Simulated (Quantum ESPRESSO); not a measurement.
Field gradients of Rb2TlSbI6 from a PBE PAW density (pw.x of a modified build of Quantum ESPRESSO, JTH datasets) with the all-electron reconstruction of Petrilli and co-workers. The input of pw.x:

```
&CONTROL
  calculation = 'scf'
  prefix = 'x'
  pseudo_dir = './pseudo'
  outdir = './out'
  tprnfor = .true.
/
&SYSTEM
  ibrav = 0
  nat = 10
  ntyp = 4
  ecutwfc = 40
  ecutrho = 160
  occupations = 'fixed'
  nbnd = 48
/
&ELECTRONS
  conv_thr = 1e-11
/
ATOMIC_SPECIES
Rb 85.468 Rb.GGA_PBE-JTH.UPF
Tl 204.380 Tl.GGA_PBE-JTH.UPF
Sb 121.760 Sb.GGA_PBE-JTH.UPF
I 126.904 I.GGA_PBE-JTH.UPF
CELL_PARAMETERS angstrom
    0.000000000000     6.331605000000     6.331605000000
    6.331605000000     0.000000000000     6.331605000000
    6.331605000000     6.331605000000     0.000000000000
ATOMIC_POSITIONS crystal
Rb     0.750000000000     0.750000000000     0.750000000000
Rb     0.250000000000     0.250000000000     0.250000000000
Tl     0.500000000000     0.500000000000     0.500000000000
Sb     0.000000000000     0.000000000000     0.000000000000
I      0.760830000000     0.239170000000     0.239170000000
I      0.239170000000     0.760830000000     0.760830000000
I      0.239170000000     0.760830000000     0.239170000000
I      0.760830000000     0.239170000000     0.760830000000
I      0.239170000000     0.239170000000     0.760830000000
I      0.760830000000     0.760830000000     0.239170000000
K_POINTS automatic
3 3 3 0 0 0
```
Geometry: a computed entry of the Materials Project; it was not checked against measured cells. It is Rb2TlSbI6 in Fm-3m; whether this form has been observed was not checked. Stability against distortions was not tested.

Vzz is the sum of three terms, each taken along its main axis: the smooth valence density, the ions (nucleus and frozen core) with the augmentation charges of all other spheres, and the all-electron minus smooth density in the atom's own sphere. The split hangs on the datasets.  Cores are frozen. I had no test against all-electron runs. Spin–orbit coupling is left out, a limit on I.

```
site                         smooth valence density  ions and other spheres  own sphere  Vzz (a.u.)
---------------------------  ----------------------  ----------------------  ----------  ----------
I (atoms 5, 6, 7, 8, 9, 10)                  -0.050                   0.097           ?           ?
```

Question: What belongs in the gaps?

Answer: 
- I (atoms 5, 6, 7, 8, 9, 10), own sphere: 4.481
- I (atoms 5, 6, 7, 8, 9, 10), Vzz (a.u.): 4.528
